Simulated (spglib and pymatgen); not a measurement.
Li2NiO2F: trigonal, a = 2.9000 Å, b = 2.9000 Å, c = 14.3078 Å, α = 90.00°, β = 90.00°, γ = 120.00°.

Problem. Compute d for (2 3 -1) and (3 -1 0) and their interplanar angle.

Solution. d(2 3 -1) = 0.576 Å, d(3 -1 0) = 0.949 Å, angle between normals 55.7°; both lie in the zone [-1 -3 -11].

Problem. Compute d for (-1 -2 3) and (1 3 -1) and their interplanar angle.

Solution. d(-1 -2 3) = 0.931 Å, d(1 3 -1) = 0.696 Å, angle between normals 170.1°; both lie in the zone [-7 2 -1].

Problem. Give the spacings of the planes (032) and (-1 3 -1) and the angle between them.

Solution. d(032) = 0.831 Å, d(-1 3 -1) = 0.947 Å, angle between normals 21.8°; both lie in the zone [-9 -2 3].

The structure is the DFT-relaxed one (GGA, GGA+U or r2SCAN) of Materials Project entry mp-758524. Worked out with spglib and pymatgen to 0.01 Å.
